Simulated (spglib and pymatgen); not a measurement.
## BiPb: a form to analyse

An unreduced description of a crystal follows.

```yaml
crystal:
  lattice:
    - [3.48852, 0.00000, 5.91581]
    - [5.23278, -3.02115, 5.91581]
    - [1.74426, 3.02115, 0.00000]
  atoms:
    - { symbol: Bi, position: [0.24726, 0.77718, 0.90145] }
    - { symbol: Pb, position: [0.91392, 0.61051, 0.06812] }
```

Q: Find the space group, the conventional cell and the occupied Wyckoff positions.

A: Hexagonal, point group -6m2, Pearson symbol hP2; the primitive cell holds 2 atoms. Sites, in one of the equivalent choices of origin:

Space group P-6m2 (No. 187); a = b = 3.4885 Å, c = 5.9158 Å, α = β = 90.00°, γ = 120.00°

| atom | site | symmetry | x | y | z |
|---|---|---|---|---|---|
| Bi | 1b | -6m2 | 0.0000 | 0.0000 | 0.5000 |
| Pb | 1e | -6m2 | 0.6667 | 0.3333 | 0.0000 |

Structure: Materials Project mp-1227326, relaxed with DFT. Analysis: spglib and pymatgen, 0.01 Å.
